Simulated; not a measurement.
A set of cells, compared by their work function (top / bottom face where they differ).

Cell A: a slab of TaN (rock salt, Fm-3m) cut along (100), 36 atoms, square cell of 6.25 Å (39.0 Å²), symmetry P1 within 0.02 Å, 9.6 Å thick under 15 Å of vacuum, in-plane vectors held at the crystal's; planes from bottom to top: Ta4N4 × 3 | Ta4N3 | N | CH3; N missing from the crystal's sites; added, foreign or displaced atoms, above the top plane: CH3N bound through N to 4 Ta at 2.30–2.32 Å; partly filled levels (a metallic host or states in the gap) with PBE; spin state with PBE: no moments, k-point mesh 4×4×1.
```yaml
crystal:
  lattice:
    - [6.24692, 0.00000, 0.00000]
    - [0.00000, 6.24692, 0.00000]
    - [0.00000, 0.00000, 24.45250]
  atoms:
    - { symbol: Ta, position: [0.99637, 0.99994, 0.32850] }
    - { symbol: N, position: [0.24972, 0.24720, 0.31555] }
    - { symbol: N, position: [0.02785, 0.99998, 0.41193] }
    - { symbol: Ta, position: [0.25132, 0.27519, 0.41056] }
    - { symbol: Ta, position: [0.98166, 0.99995, 0.50104] }
    - { symbol: N, position: [0.25191, 0.23307, 0.50193] }
    - { symbol: N, position: [0.00142, 0.00001, 0.58712] }
    - { symbol: Ta, position: [0.26620, 0.26464, 0.58817] }
    - { symbol: Ta, position: [0.99948, 0.50000, 0.32858] }
    - { symbol: N, position: [0.24972, 0.75275, 0.31552] }
    - { symbol: N, position: [0.97362, 0.49997, 0.41391] }
    - { symbol: Ta, position: [0.25134, 0.72477, 0.41055] }
    - { symbol: Ta, position: [0.01537, 0.49999, 0.50617] }
    - { symbol: N, position: [0.25195, 0.76689, 0.50190] }
    - { symbol: N, position: [0.00142, 0.49995, 0.60194] }
    - { symbol: Ta, position: [0.26605, 0.73528, 0.58815] }
    - { symbol: Ta, position: [0.50687, 0.99993, 0.32877] }
    - { symbol: N, position: [0.75021, 0.25227, 0.31432] }
    - { symbol: N, position: [0.47455, 0.99999, 0.41446] }
    - { symbol: Ta, position: [0.74948, 0.22753, 0.41016] }
    - { symbol: Ta, position: [0.51566, 0.99996, 0.50602] }
    - { symbol: N, position: [0.75447, 0.26626, 0.50123] }
    - { symbol: N, position: [0.49714, 0.99993, 0.60158] }
    - { symbol: Ta, position: [0.73616, 0.26541, 0.58802] }
    - { symbol: Ta, position: [0.49463, 0.49999, 0.32836] }
    - { symbol: N, position: [0.75021, 0.74765, 0.31429] }
    - { symbol: N, position: [0.52769, 0.49996, 0.41320] }
    - { symbol: Ta, position: [0.74946, 0.77240, 0.41014] }
    - { symbol: Ta, position: [0.49309, 0.49999, 0.50460] }
    - { symbol: N, position: [0.75443, 0.73366, 0.50120] }
    - { symbol: N, position: [0.49859, 0.50024, 0.62992] }
    - { symbol: Ta, position: [0.73625, 0.73460, 0.58801] }
    - { symbol: C, position: [0.49485, 0.50015, 0.69125] }
    - { symbol: H, position: [0.56891, 0.64615, 0.70816] }
    - { symbol: H, position: [0.32956, 0.49239, 0.70715] }
    - { symbol: H, position: [0.58240, 0.36198, 0.70823] }
```

Cell B: a slab of composition C2H6N16Ta16 built on TaN (rock salt, Fm-3m) (100), with 30 atoms on that crystal's sites, 40 atoms, square cell of 6.25 Å (39.0 Å²), symmetry P1 within 0.02 Å, 10.1 Å thick under 14 Å of vacuum, in-plane vectors held at the crystal's; planes from bottom to top: Ta4N4 × 3 | Ta4N2 | N2 | C2H2 | H4; foreign atoms: two times CH3 bound through C to 1 N at 1.47 Å; partly filled levels (a metallic host or states in the gap) with PBE; spin state with PBE: run without spin, k-point mesh 4×4×1.
```yaml
crystal:
  lattice:
    - [6.24692, 0.00000, 0.00000]
    - [0.00000, 6.24692, 0.00000]
    - [0.00000, 0.00000, 24.45250]
  atoms:
    - { symbol: Ta, position: [0.99618, 0.06808, 0.32142] }
    - { symbol: N, position: [0.24948, 0.31339, 0.30674] }
    - { symbol: N, position: [0.01160, 0.05054, 0.40766] }
    - { symbol: Ta, position: [0.23144, 0.33137, 0.40323] }
    - { symbol: Ta, position: [0.99876, 0.05482, 0.50180] }
    - { symbol: N, position: [0.25216, 0.30018, 0.49305] }
    - { symbol: N, position: [0.00278, 0.89797, 0.63924] }
    - { symbol: Ta, position: [0.26733, 0.32408, 0.58139] }
    - { symbol: Ta, position: [0.99991, 0.56251, 0.32155] }
    - { symbol: N, position: [0.24619, 0.81653, 0.30608] }
    - { symbol: N, position: [0.98001, 0.58699, 0.40613] }
    - { symbol: Ta, position: [0.26070, 0.80398, 0.40248] }
    - { symbol: Ta, position: [0.00861, 0.55450, 0.49736] }
    - { symbol: N, position: [0.25462, 0.81182, 0.49304] }
    - { symbol: N, position: [0.00115, 0.52145, 0.58820] }
    - { symbol: Ta, position: [0.23449, 0.82449, 0.58149] }
    - { symbol: Ta, position: [0.49991, 0.06251, 0.32155] }
    - { symbol: N, position: [0.74619, 0.31653, 0.30608] }
    - { symbol: N, position: [0.48001, 0.08699, 0.40613] }
    - { symbol: Ta, position: [0.76070, 0.30398, 0.40248] }
    - { symbol: Ta, position: [0.50861, 0.05450, 0.49736] }
    - { symbol: N, position: [0.75462, 0.31182, 0.49304] }
    - { symbol: N, position: [0.50115, 0.02145, 0.58820] }
    - { symbol: Ta, position: [0.73449, 0.32449, 0.58149] }
    - { symbol: Ta, position: [0.49618, 0.56808, 0.32142] }
    - { symbol: N, position: [0.74948, 0.81339, 0.30674] }
    - { symbol: N, position: [0.51160, 0.55054, 0.40766] }
    - { symbol: Ta, position: [0.73144, 0.83137, 0.40323] }
    - { symbol: Ta, position: [0.49876, 0.55482, 0.50180] }
    - { symbol: N, position: [0.75216, 0.80018, 0.49305] }
    - { symbol: N, position: [0.50278, 0.39797, 0.63924] }
    - { symbol: Ta, position: [0.76733, 0.82408, 0.58139] }
    - { symbol: C, position: [0.00153, 0.81195, 0.69504] }
    - { symbol: H, position: [0.14891, 0.85449, 0.71744] }
    - { symbol: H, position: [0.86579, 0.87582, 0.71885] }
    - { symbol: H, position: [0.98835, 0.63504, 0.69601] }
    - { symbol: C, position: [0.50153, 0.31195, 0.69504] }
    - { symbol: H, position: [0.64891, 0.35449, 0.71744] }
    - { symbol: H, position: [0.36579, 0.37582, 0.71885] }
    - { symbol: H, position: [0.48835, 0.13504, 0.69601] }
```

Computed with an electronic-structure code (plane waves, PAW), the program's default PAW set, cutoff 420 eV, 500 eV for r2SCAN. The structures are at rest with PBE, within the held lattices; other levels are single points on them. Neutral cells; Fermi-Dirac smearing of at most 0.05 eV in the solids, energies taken to zero width. The lattices are those relaxed with PBE or held as stated, so at other levels the solids can be strained, which adds to the spread. Larger cells are relaxed from a start prepared with the learned potential CHGNet, on a coarser mesh till forces fall under 0.03 eV/Å, which some starts already meet. Cells are local rest points, mostly with their start's symmetry. The runs are scalar-relativistic, without spin-orbit coupling. No correction for cell size. A dispersion term ran beside these levels; it doesn't touch the electrons. Vacuum level less Fermi level; the slabs are metallic.

Task: Give the work function (top / bottom face where they differ) (eV) at the level PBE, cell by cell.

Result: 
```
system          PBE
------  -----------
A       2.53 / 3.13
B       3.09 / 3.05
```

With PBE the top face's value of B exceeds that of A by 0.56 eV.

Task: How do the other levels compare?

Result: 
```tsv
system	r2SCAN
A	2.37 / 2.97
B	3.08 / 2.93
```

With r2SCAN the top face's value of B exceeds that of A by 0.71 eV.

The program is a quantum-chemistry and plane-wave code.
